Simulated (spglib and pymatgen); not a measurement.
```
CELL_PARAMETERS angstrom
     -4.12000     4.12000     4.12000
      4.12000    -4.12000     4.12000
      4.12000     4.12000    -4.12000
ATOMIC_POSITIONS crystal
  Y  0.60050 0.60050 0.60050
  Y  0.39950 0.50000 0.00000
  Y  0.50000 0.00000 0.89950
  Y  0.00000 0.39950 0.50000
  Y  0.89950 0.50000 0.00000
  Y  0.10050 0.10050 0.10050
  Y  0.00000 0.89950 0.50000
  Y  0.50000 0.00000 0.39950
  C  0.79417 0.04417 0.75000
  C  0.95583 0.20583 0.75000
  C  0.70583 0.45583 0.25000
  C  0.54417 0.29417 0.25000
  C  0.75000 0.79417 0.04417
  C  0.75000 0.95583 0.20583
  C  0.25000 0.70583 0.45583
  C  0.25000 0.54417 0.29417
  C  0.04417 0.75000 0.79417
  C  0.20583 0.75000 0.95583
  C  0.45583 0.25000 0.70583
  C  0.29417 0.25000 0.54417
```

Task: What is the symmetry of this crystal? Give space group, standard cell and sites.

Result: Cubic, point group -43m, Pearson symbol cI40; the primitive cell holds 20 atoms. Sites, in one of the equivalent choices of origin:

Space group I-43d (No. 220); a = 8.2400 Å, b = 8.2400 Å, c = 8.2400 Å, α = 90.00°, β = 90.00°, γ = 90.00°

```json
[
 {"atom": "Y", "site": "16c", "symmetry": ".3.", "x": "0.0502", "y": "0.0502", "z": "0.0502"},
 {"atom": "C", "site": "24d", "symmetry": "2..", "x": "0.0000", "y": "0.2500", "z": "0.2942"}
]
```

Structure: Materials Project mp-1695, relaxed with DFT. Analysis: spglib and pymatgen, 0.01 Å.
